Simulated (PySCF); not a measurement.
Gas-phase reaction: SiHCl + SiHF2 ⇌ 2 SiHF + Cl

Computed with PySCF (xtb for GFN2) and rigid-rotor harmonic-oscillator thermochemistry at 1 bar. † marks an energy on the PBE0/def2-TZVP geometry and frequencies; other levels use their own. CCSD(T) freezes the core. 6-31G* has spherical d functions here. Open shells (unrestricted): SiHF2 (multiplicity 2), Cl (multiplicity 2, electronic degeneracy 6); the rest are closed-shell singlets. GFN2 has no spin-polarisation term. Spin-orbit splitting is ignored; it lowers the true energy and changes the entropy of Cl. SiHCl, SiHF2, SiHF: computed as isolated molecules; such fragments, hydroxides, amides, oligomers or adducts are transient or little studied in the gas. CCSD(T) isn't extrapolated to the basis-set limit; its ΔH°(298 K) is 295.3 kJ in def2-SVP and 328.9 kJ in def2-TZVPP. The harmonic model lacks anharmonicity and excited electronic states, which grow with temperature; levels with a mode under 35 cm⁻¹ are left out.

| level | ΔE electronic, kJ | ΔH°(298 K), kJ | ΔS°(298 K), J/K | ΔG°(2000 K), kJ |
|---|---|---|---|---|
| CCSD(T)/def2-SVP† | 301 | 295 | 123 | 49 |
| GFN2-xTB | 293 | 288 | 119 | 54 |
| HF/6-31G* | 287 | 280 | 124 | 32 |
| M06-2X/def2-TZVP† | 364 | 358 | 123 | 112 |
| PBE/def2-TZVP† | 366 | 360 | 123 | 114 |
| PBE0/def2-QZVP† | 368 | 362 | 123 | 116 |
| r2SCAN/def2-TZVP† | 389 | 383 | 123 | 137 |
ΔH° is lowest at HF/6-31G* and highest at r2SCAN/def2-TZVP†. No reference value is set beside these.
